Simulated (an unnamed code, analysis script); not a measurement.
# CrB2: bilinear and biquadratic exchange by hand

One moment of CrB2, with its lattice images, was turned under a lock. Fix two constants from two angles, and predict a withheld one.

Method: LDA with U = 2 eV on Cr d (ortho-atomic projectors), PAW set soft_1 (files made for PBE), in the unnamed code.

**1. Set-up**

Symmetry: P6/mmm, No. 191, hexagonal system. Conventional cell: a = 2.970 Å, b = 2.970 Å, c = 3.070 Å, α = 90.00°, β = 90.00°, γ = 120.00°. Nearest to Cr lie 12 B at 2.30 Å. Nearest to B lie 3 B at 1.71 Å and 6 Cr at 2.30 Å. Farther neighbours are not listed.

The cell of this run holds 6 atoms, 2 of them with a starting moment; values «a cell» refer to the cell of the run in question.

**2. One of the runs**

Contents of input.yaml:

```yaml
crystal:
  lattice:
    - [2.97, 0.0, 0.0]
    - [-1.485, 2.5720954492, 0.0]
    - [0.0, 0.0, 6.14]
  atoms:
    - { symbol: Cr, position: [0.0, 0.0, 0.0], spin: 2.21, spin_axis: [0.0, 0.0, 1.0] }
    - { symbol: Cr, position: [0.0, 0.0, 0.5], spin: 2.21, spin_axis: [0.0, 0.0, -1.0] }
    - { symbol: B, position: [0.3333333333, 0.6666666667, 0.25] }
    - { symbol: B, position: [0.3333333333, 0.6666666667, 0.75] }
    - { symbol: B, position: [0.6666666667, 0.3333333333, 0.25] }
    - { symbol: B, position: [0.6666666667, 0.3333333333, 0.75] }
kpoints:
  mp_grid: { grid: [15, 15, 7] }
hamiltonian:
  xc: lda
  hubbard:
    projectors: ortho-atomic
    sites: [{ species: Cr, l: d, u_eff: 2.0 }]
  pseudopotentials: { kind: paw, paw: { folder: soft_1 }, xc_functional: pbe }
scf:
  occupations: { method: cold, width: 0.05 }
  max_iter: 120
  convergence: { dr2_threshold: 1.0e-08 }
basis:
  ecutwfc: 420.0
magnetization:
  noncollinear: true
magnetic_configurations:
  lock: { kind: ray, floor_fraction: 0.25 }
  seed: rotate
  angular_fan:
    site: 1
    rotation_axis: [0, 1, 0]
    angles_deg: [0, 10, 20, 45, 90, 180]
checkpoint:
  read: start
```

Command:

```
> dft run input.yaml --threads 4 --pin off --max-ram 11264MiB --backend cpu --events-out ev --progress --plain --runs-dir out
```

Numbers of over 12 decimals in the logs are rounded to 6 here.

Log:

```text
[...]
fan1.20                  converged      -7243.0734413                    +3.013     4.05e-3       8.10e-3      0    0     2
  fan1.90                  converged      -7243.0268062                   +49.610     2.59e-3       5.18e-3      0    0     2
  fan1.180                 converged      -7243.0827311                    -6.342    5.88e-16      1.18e-15      0    0    24
  no lower state was looked for behind 7 of the runs: none is made under a magnetisation constraint held to the close
[key lines of the parts left out:]
SCF converged after 2 iterations
Magnetization: |M| = 0.0000 μB,  M = (-0.0000, -0.0000, +0.0000) μB
Free energy (F): -7243.076389 eV
Fermi energy:    15.828960 eV
```

It took 18 min on 4 threads of Arm Neoverse V1, shared host; peak memory 3.3 GiB; 71 min of CPU time.

**3. The energies**

The batch turns atom 1 of the input (counted from 0, Cr) about y, from the antiferromagnetic reference. Energies are those of the cell, corrected to the locked directions.

| angle θ (°) | E (meV) | turned moment (μB) |
| --- | --- | --- |
| 0 | 0.00 | 2.208 |
| 10 | 1.03 | 2.204 |
| 20 | 3.01 | 2.199 |
| 45 | ? | 2.180 |
| 90 | 49.61 | 2.152 |
| 180 | -6.34 | 2.037 |

Wanted: E at 45°.

**4. Two constants**

A bilinear term goes as cos θ and a biquadratic one as cos²θ, so E(θ) = A (1 − cos θ) + B sin²θ. At 180° the sine vanishes: A = E(180°)/2 = -6.34/2 = -3.170 meV. At 90°, E = A + B, so B = 49.61 − (-3.170) = 52.780 meV.

| θ (°) | from A and B (meV) | computed (meV) |
| --- | --- | --- |
| 10 | 1.54 | 1.03 |
| 20 | 5.98 | 3.01 |

At 45°: -3.170 × 0.2929 + (52.780) × 0.5000 = 25.46 meV.

**5. Summary of results**

```json
{
 "A": "-3.17 meV",
 "B": "52.8 meV",
 "predicted at 45°": "25.5 meV",
 "computed at 45°": "16.4 meV"
}
```

**Reading.** The two constants predict 25.46 meV, and the batch gave 16.37 meV, so the form fails there. The form misses at 10° and 20°, so two constants do not describe this curve well. |B| is 1665 % of |A|, so a Heisenberg term alone is not enough. A < 0: the reversed state lies lower than the reference. With two magnetic atoms a cell and E = −Σ J e·e over ordered pairs, A = 2 s J_sum with s = -1 for the reference, so the couplings of one atom to all images of the other sum to 1.58 meV. Couplings of the turned atom to its own images don't enter, and spin–orbit coupling is switched off. The collinear run carried on was not the lowest order. The moment changes along the turn, so A and B also hold that change. The state has partly filled levels, and there a U can create or enlarge moments.

[Logs and program files are shortened in this print: banners, set-up blocks, solver, clock and traceback lines can be left out without a mark of their own.]

[Logs are printed without paths, hosts, clocks, repeated set-up lines and the standing remarks that a program may print on its own settings, such as how far it seeks lower states.]

[Hosts, paths, dates, database ids (printed as entryN), source tags and the programs' standing remarks are cut or masked in the printed files.]
